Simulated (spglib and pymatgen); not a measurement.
Space group I-42m (No. 121); a = b = 8.6174 Å, c = 6.9822 Å, α = β = γ = 90.00°

```json
[
 {"atom": "Mn", "site": "2b", "symmetry": "-42m", "x": "0.0000", "y": "0.0000", "z": "0.5000"},
 {"atom": "Tl", "site": "4c", "symmetry": "222.", "x": "0.0000", "y": "0.5000", "z": "0.0000"},
 {"atom": "Ge", "site": "2a", "symmetry": "-42m", "x": "0.0000", "y": "0.0000", "z": "0.0000"},
 {"atom": "Te", "site": "8i", "symmetry": "..m", "x": "0.3300", "y": "0.3300", "z": "0.2632"}
]
```

Task: Which lines does a powder of this crystal give with Cu Kα1 radiation (λ = 1.54056 Å)?

Result: Simulated powder pattern, Cu Kα1, λ = 1.54056 Å (kinematic, ideal powder, no thermal factors, no anomalous dispersion; the 30 strongest lines at most, above 1 %, up to 2θ = 90°):

```
2θ (°)  d (Å)  I/Imax (%)          hkl
------  -----  ----------  -----------
14.52   6.093          12        (110)
20.60   4.309          18        (200)
26.39   3.374          75        (211)
29.29   3.047          49        (220)
29.46   3.029          32        (112)
32.84   2.725          41        (310)
33.00   2.712         100        (202)
39.21   2.295          16        (222)
45.25   2.002          20        (411)
45.49   1.992          16        (213)
47.12   1.927          25        (420)
49.69   1.833          28        (402)
52.05   1.756          25        (332)
52.37   1.746          11        (004)
54.34   1.687          14        (422)
59.19   1.560         6.5        (521)
59.38   1.555         8.3        (413)
60.75   1.523         5.4        (440)
60.85   1.521         9.8        (512)
61.14   1.515          12        (224)
62.83   1.478         8.1        (530)
63.21   1.470          13        (314)
64.87   1.436          12        (600)
73.09   1.294          14        (424)
74.73   1.269          19        (622)
84.05   1.151         5.7  (712)+(552)
85.89   1.131          12        (642)
86.15   1.128         6.8        (534)
86.57   1.123         6.2        (206)
87.98   1.109          10        (604)
```

Coordinates from mp-638590 of the Materials Project (computed, not measured). Analysis: spglib and pymatgen, 0.01 Å.
